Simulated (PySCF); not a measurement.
C₄H₅BO₂, SMILES B1(C=C)C(CO1)=O.

The structure is a stationary point at PBE-D3(BJ)/def2-SVP. This is a generated structure with no PubChem entry under its InChIKey; it may be hypothetical. Other conformers were not sampled.

These are B3LYP/def2-TZVP (PySCF) values and carry that method's errors.

Computed frontier levels, gap, dipole moment and polarisability:
```yaml
highest_occupied_level: -6.82 eV
lowest_empty_level: -2.59 eV
orbital_gap: 4.23 eV
dipole_moment: 1.45 D
quadrupole, principal values (traceless, Buckingham form, about the centre of nuclear charge): -12.24, 0.58, 11.66 D·Å
mean_static_polarisability: 66.3 bohr³ (9.83 Å³)
polarisability_principal_values: 42.7, 66.0, 90.3 bohr³
```
